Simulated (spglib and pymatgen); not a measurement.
**CsO₂ in Cmmm**

```cif
data_Cs2O4
_chemical_formula_sum 'Cs2 O4'
_space_group_name_H-M_alt 'Cmmm'
_space_group_IT_number 65
_space_group_name_Hall '-C 2 2'
_cell_length_a 4.79374
_cell_length_b 6.53851
_cell_length_c 4.00771
_cell_angle_alpha 90.000
_cell_angle_beta 90.000
_cell_angle_gamma 90.000
loop_
_space_group_symop_operation_xyz
  'x, y, z'
  '-x, -y, -z'
  '-x, -y, z'
  'x, y, -z'
  'x, -y, -z'
  '-x, y, z'
  '-x, y, -z'
  'x, -y, z'
  'x+1/2, y+1/2, z'
  '-x+1/2, -y+1/2, -z'
  '-x+1/2, -y+1/2, z'
  'x+1/2, y+1/2, -z'
  'x+1/2, -y+1/2, -z'
  '-x+1/2, y+1/2, z'
  '-x+1/2, y+1/2, -z'
  'x+1/2, -y+1/2, z'
loop_
_atom_site_label
_atom_site_type_symbol
_atom_site_symmetry_multiplicity
_atom_site_Wyckoff_symbol
_atom_site_fract_x
_atom_site_fract_y
_atom_site_fract_z
_atom_site_occupancy
Cs1 Cs 2 b 0.00000 0.50000 0.00000 1
O1 O 4 j 0.50000 0.39692 0.50000 1
```

Q: Decompose the zone-centre vibrations into irreducible representations and say which are IR or Raman active.

A: Point group mmm, 3 atoms in the primitive cell, 9 modes. Γ = Ag + B1g + B3g + 2B1u + 2B2u + 2B3u. Acoustic: B1u + B2u + B3u. IR active: B1u + B2u + B3u. Raman active: Ag + B1g + B3g. Silent: none. (Labels as in phonopy's character tables, standard setting.)…

Q: State what symmetry allows for the dielectric, piezoelectric and elastic tensors.

A: 
* **Point group**: mmm
* **Centre of inversion**: yes
* **Chiral (Sohncke) group**: no
* **Spontaneous polarisation**: forbidden
* **Dielectric tensor**: 3 independent; non-zero ε11, ε22, ε33
* **Piezoelectric tensor**: all zero
* **Elastic tensor**: 9 independent; non-zero C11, C12, C13, C22, C23, C33, C44, C55, C66

(Cartesian frame: a along x, b in the xy plane; Voigt indices.)

Structure: Materials Project mp-1181502, relaxed with DFT. (spglib and pymatgen; tolerance 0.01 Å.)
